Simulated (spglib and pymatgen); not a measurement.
```cif
data_Al4Ba2Si4
_chemical_formula_sum 'Ba2 Al4 Si4'
_space_group_name_H-M_alt 'I4/mmm'
_space_group_IT_number 139
_space_group_name_Hall '-I 4 2'
_cell_length_a 4.13679
_cell_length_b 4.13679
_cell_length_c 13.57873
_cell_angle_alpha 90.000
_cell_angle_beta 90.000
_cell_angle_gamma 90.000
loop_
_atom_site_label
_atom_site_type_symbol
_atom_site_symmetry_multiplicity
_atom_site_Wyckoff_symbol
_atom_site_fract_x
_atom_site_fract_y
_atom_site_fract_z
_atom_site_occupancy
Ba1 Ba 2 a 0.00000 0.00000 0.00000 1
Al1 Al 4 d 0.00000 0.50000 0.25000 1
Si1 Si 4 e 0.00000 0.00000 0.35852 1
```

Question: How many optical modes are there at Γ, of which symmetry, and which show in IR and Raman spectra?

Answer: Point group 4/mmm, 5 atoms in the primitive cell, 15 modes. Γ = A1g + B1g + 2Eg + 3A2u + 3Eu. Acoustic: A2u + Eu. IR active: 2A2u + 2Eu. Raman active: A1g + B1g + 2Eg. Silent: none. (Labels as in phonopy's character tables, standard setting.)

Question: Which tensor components does the point group allow?

Answer: 
```
Quantity                                                                                Value
------------------------  -------------------------------------------------------------------
Point group                                                                             4/mmm
Centre of inversion                                                                       yes
Chiral (Sohncke) group                                                                     no
Spontaneous polarisation                                                            forbidden
Dielectric tensor                                       2 independent; non-zero ε11, ε22, ε33
Piezoelectric tensor                                                                 all zero
Elastic tensor            6 independent; non-zero C11, C12, C13, C22, C23, C33, C44, C55, C66
```

(Cartesian frame: a along x, b in the xy plane; Voigt indices.)

Structure: Materials Project mp-12863, relaxed with DFT. Analysis: spglib and pymatgen, 0.01 Å.
